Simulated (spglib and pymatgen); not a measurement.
A powder of RbTbSe2 is trigonal.

Simulated powder pattern, Ag Kα, λ = 0.560885 Å (kinematic, ideal powder, no thermal factors, no anomalous dispersion; the 18 strongest lines at most, above 1 %, up to 2θ = 30°):

```json
[
 {"2θ (°)": "4.05", "I/Imax (%)": "27"},
 {"2θ (°)": "9.17", "I/Imax (%)": "6.7"},
 {"2θ (°)": "10.30", "I/Imax (%)": "100"},
 {"2θ (°)": "12.90", "I/Imax (%)": "13"},
 {"2θ (°)": "13.93", "I/Imax (%)": "36"},
 {"2θ (°)": "15.20", "I/Imax (%)": "40"},
 {"2θ (°)": "15.74", "I/Imax (%)": "7.0"},
 {"2θ (°)": "16.14", "I/Imax (%)": "6.5"},
 {"2θ (°)": "17.30", "I/Imax (%)": "8.5"},
 {"2θ (°)": "18.40", "I/Imax (%)": "21"},
 {"2θ (°)": "20.68", "I/Imax (%)": "12"},
 {"2θ (°)": "20.94", "I/Imax (%)": "5.9"},
 {"2θ (°)": "22.32", "I/Imax (%)": "13"},
 {"2θ (°)": "23.95", "I/Imax (%)": "20"},
 {"2θ (°)": "25.50", "I/Imax (%)": "5.8"},
 {"2θ (°)": "25.77", "I/Imax (%)": "12"},
 {"2θ (°)": "26.49", "I/Imax (%)": "7.8"},
 {"2θ (°)": "28.94", "I/Imax (%)": "7.1"}
]
```

Q: Index the lines and give the lattice centring and cell parameters.

A: Centring R, a = b = 4.240 Å, c = 23.814 Å, α = β = 90.00°, γ = 120.00°. Lines: 4.05° (0003), 9.17° (0 1 -1 2), 10.30° (1 0 -1 4), 12.90° (1 0 -1 7), 13.93° (0 1 -1 8), 15.20° (1 1 -2 0), 15.74° (1 1 -2 3), 16.14° (1 0 -1 10), 17.30° (0 1 -1 11), 18.40° (0 2 -2 4), 20.68° (2 0 -2 8), 20.94° (0 1 -1 14), 22.32° (1 1 -2 12), 23.95° (2 1 -3 4), 25.50° (1 1 -2 15), 25.77° (1 2 -3 8), 26.49° (3 0 -3 0), 28.94° (1 1 -2 18). The structure behind the pattern has space group R-3m, hexagonal axes (No. 166); the lines alone need not fix it.

Coordinates from mp-10782 of the Materials Project (computed, not measured). By spglib and pymatgen, symprec 0.01 Å.
